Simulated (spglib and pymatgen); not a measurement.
Space group Pca2₁ (No. 29); a = 15.2544 Å, b = 7.2394 Å, c = 5.6693 Å, α = β = γ = 90.00°

| atom | site | symmetry | x | y | z |
|---|---|---|---|---|---|
| Ag | 4a | 1 | 0.2954 | 0.6003 | 0.0067 |
| Ag | 4a | 1 | 0.2082 | 0.1252 | 0.4973 |
| I | 4a | 1 | 0.5879 | 0.1357 | 0.0950 |
| I | 4a | 1 | 0.0868 | 0.3598 | 0.0232 |
| O | 4a | 1 | 0.1943 | 0.3677 | 0.1703 |
| O | 4a | 1 | 0.7068 | 0.1404 | 0.1193 |
| O | 4a | 1 | 0.0706 | 0.0548 | 0.3004 |
| O | 4a | 1 | 0.3870 | 0.1682 | 0.3256 |
| O | 4a | 1 | 0.3959 | 0.5528 | 0.3220 |
| O | 4a | 1 | 0.0683 | 0.6746 | 0.3038 |

**Question.** Do the factor-group analysis of the Γ-point phonons.

**Answer.** Point group mm2, 40 atoms in the primitive cell, 120 modes. Γ = 30A1 + 30A2 + 30B1 + 30B2. Acoustic: A1 + B1 + B2. IR active: 29A1 + 29B1 + 29B2. Raman active: 29A1 + 30A2 + 29B1 + 29B2. Silent: none. (Labels as in phonopy's character tables, standard setting.)

**Question.** Which tensor components does the point group allow?

**Answer.** 
- Point group = mm2
- Centre of inversion = no
- Chiral (Sohncke) group = no
- Spontaneous polarisation = allowed, components z
- Dielectric tensor = 3 independent; non-zero ε11, ε22, ε33
- Piezoelectric tensor = 5 independent; non-zero d15, d24, d31, d32, d33
- Elastic tensor = 9 independent; non-zero C11, C12, C13, C22, C23, C33, C44, C55, C66

(Cartesian frame: a along x, b in the xy plane; Voigt indices.)

Structure: Materials Project mp-27384, relaxed with DFT. Worked out with spglib and pymatgen to 0.01 Å.
